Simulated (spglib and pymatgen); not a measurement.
# ScFe$_{2}$ structure problem

```yaml
crystal:
  lattice:
    - [4.98837, 0.00000, 0.00000]
    - [-2.49418, 4.32006, 0.00000]
    - [0.00000, 0.00000, 8.13769]
  atoms:
    - { symbol: Sc, position: [0.66667, 0.33333, 0.93672] }
    - { symbol: Sc, position: [0.33333, 0.66667, 0.06328] }
    - { symbol: Sc, position: [0.33333, 0.66667, 0.43672] }
    - { symbol: Sc, position: [0.66667, 0.33333, 0.56328] }
    - { symbol: Fe, position: [0.00000, 0.00000, 0.00000] }
    - { symbol: Fe, position: [0.00000, 0.00000, 0.50000] }
    - { symbol: Fe, position: [0.16691, 0.33382, 0.75000] }
    - { symbol: Fe, position: [0.83309, 0.66618, 0.25000] }
    - { symbol: Fe, position: [0.83309, 0.16691, 0.25000] }
    - { symbol: Fe, position: [0.16691, 0.83309, 0.75000] }
    - { symbol: Fe, position: [0.66618, 0.83309, 0.75000] }
    - { symbol: Fe, position: [0.33382, 0.16691, 0.25000] }
```

Give the reciprocal lattice vectors (with 2π) and the volume of the Brillouin zone.

rows in 1/Å:
```
1.2596  0.7272  0.0000
0.0000  1.4544  0.0000
0.0000  0.0000  0.7721
```

Zone volume 1.414 Å⁻³.

Reduce the Γ-centred 6×6×4 Monkhorst–Pack mesh by symmetry and time reversal: how many points are left?

21 of 144.

Which high-symmetry points and path would a band plot use?

This is not unique; one that fits is the path of Hinuma et al. (seekpath, lattice type hP2): Γ–M, M–K, K–Γ, Γ–A, A–L, L–H, H–A, L–M, H–K.

```csv
point,k1,k2,k3
Γ,0.0000,0.0000,0.0000
M,0.5000,0.0000,0.0000
K,0.3333,0.3333,0.0000
A,0.0000,0.0000,0.5000
L,0.5000,0.0000,0.5000
H,0.3333,0.3333,0.5000
```

The structure is the DFT-relaxed one (GGA, GGA+U or r2SCAN) of Materials Project entry mp-1095443. (spglib and pymatgen; tolerance 0.01 Å.)
